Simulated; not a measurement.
Input and output of a self-consistent single point for SrTe (Fm-3m, 2 atoms in the cell) (unnamed code).

Level of theory: HSE06, default PAW files made with PBE (plane waves; the unnamed code).

```
CELL_PARAMETERS angstrom
      0.00000     3.35583     3.35583
      3.35583     0.00000     3.35583
      3.35583     3.35583     0.00000
ATOMIC_POSITIONS crystal
  Sr 0.00000 0.00000 0.00000
  Te 0.50000 0.50000 0.50000
```

Reference input (self-consistent single point, DFT, PBE0, plane waves, default PAW files made with PBE): basis.ecutwfc = 420 eV; kpoints.mp_grid.grid = 6 6 6; hamiltonian.xc = pbe0; hamiltonian.pseudopotentials = {kind: paw} (the program's default PAW files); scf.occupations.method = gaussian; scf.occupations.width = 0.02 eV. This run's input differs from it in these lines:

Input for the unnamed code:
```diff
@@ -14,3 +14,3 @@
 hamiltonian:
-  xc: pbe0
+  xc: hse06
   pseudopotentials: { kind: paw }
```

Log, with long lists cut:

```
   [... inner SCF lines left out ...]
SCF 1 stopped early in 2 iterations: F = -10527.680378 eV  dr2 = 5.85e-5
Functional: x = pbe(κ = 0.804, μ = 0.2195149727645171) + 0.25 (exact − pbe) at short range (hse, ω = 0.20786987370883472 Å⁻¹), c = pbe(β = 0.06672455060314922); HSE06 as pw.x's `hse` composes it (authors' and Libxc's form: `xc: wpbeh`)
Exchange kernel: α = 0.2500, screened, ω = 0.2079 Å⁻¹, Wigner–Seitz truncation, v(0) = 1046.9163 eV·Å³, q-mesh 6×6×6, nearest image of the exchange supercell L = 28.48 Å, pair-density grid 18×18×18, without the augmentation charges, whose exchange [...]
SCF 2 stopped early in 6 iterations: F = -10535.013608 eV  dr2 = 3.98e-6
hybrid outer 1: dexx = +4.631e-3 eV, tail = 5.48e-5 eV
Exchange kernel: α = 0.2500, screened, ω = 0.2079 Å⁻¹, Wigner–Seitz truncation, v(0) = 1046.9163 eV·Å³, q-mesh 6×6×6, nearest image of the exchange supercell L = 28.48 Å, pair-density grid 18×18×18, without the augmentation charges, whose exchange [...]
SCF 3 converged in 4 iterations: F = -10535.013685 eV  dr2 = 7.70e-9
hybrid outer 2: dexx = +1.223e-7 eV, tail = 2.09e-8 eV, Δε = 2.82e-3 eV (about 1.59e-4 eV left of the loop's levels)
hybrid SCF converged: 2 outer / 10 inner (+2 warm-up), last move |dexx| = 1.22e-7 eV, tail = 2.09e-8 eV
Stability not checked (fock_operator)
Free energy (F): -10535.013685 eV
Frozen-core exchange: fock
Internal energy: -10535.013685 eV  (E = F + TS)
E sigma→0 (E₀):  -10535.013685 eV
Fermi energy:    7.213931 eV
--- Forces (eV/Å), atoms counted from 1 ---
  atom   1  Sr     0.00000000    -0.00000000     0.00000000
  atom   2  Te    -0.00000000    -0.00000000     0.00000000
--- Stress (GPa, compression-positive) ---
       -0.246188       0.000000       0.000000
       -0.000000      -0.246188      -0.000000
        0.000000      -0.000000      -0.246188
  P = ⅓ Tr σ = -0.2462 GPa (-2.462 kbar)
  The stress holds the Pulay correction. Without it, at fixed plane waves, as pw.x and ABINIT print it: P = -0.2613 GPa
```

The run converged, with 12 iterations in all over 3 SCF loops. Against the reference run the pressure moves little (-0.27 to -0.25 GPa) and the gap on the mesh goes from 3.146 to 2.498 eV.

The starting cell comes from a database of computed structures (which also holds hypothetical and non-ambient phases and stackings), without a prior relaxation at this level. Spin-orbit coupling is off. The unnamed code's pressure includes its estimate of the finite-basis (Pulay) stress.

Cost on one core of a shared machine: roughly 40 s.
